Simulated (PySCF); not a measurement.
Gas-phase reaction: 4 OH = O₂ + 2 H₂O

Method: PySCF energies plus ideal-gas RRHO corrections (1 bar). 'Table' is the NASA 1993 thermochemical table (part measured, part estimated). † marks an energy on the PBE0/def2-TZVP geometry and frequencies. MP2 freezes the core. Open shells (unrestricted): OH (multiplicity 2), O₂ (multiplicity 3); the rest are closed-shell singlets. Spin-orbit splitting is ignored; it lowers the true energy and changes the entropy of OH. MP2 isn't extrapolated to the basis-set limit. The table's entry may be an old estimate for OH (not checked at source).

M06-2X/def2-TZVP† gives ΔH°(298 K) = -632.3 kJ.

**Question.** What does MP2/def2-TZVPP† give, and where does the table lie?

**Answer.** MP2/def2-TZVPP†: -685.5 kJ. Table: -641.0 kJ.
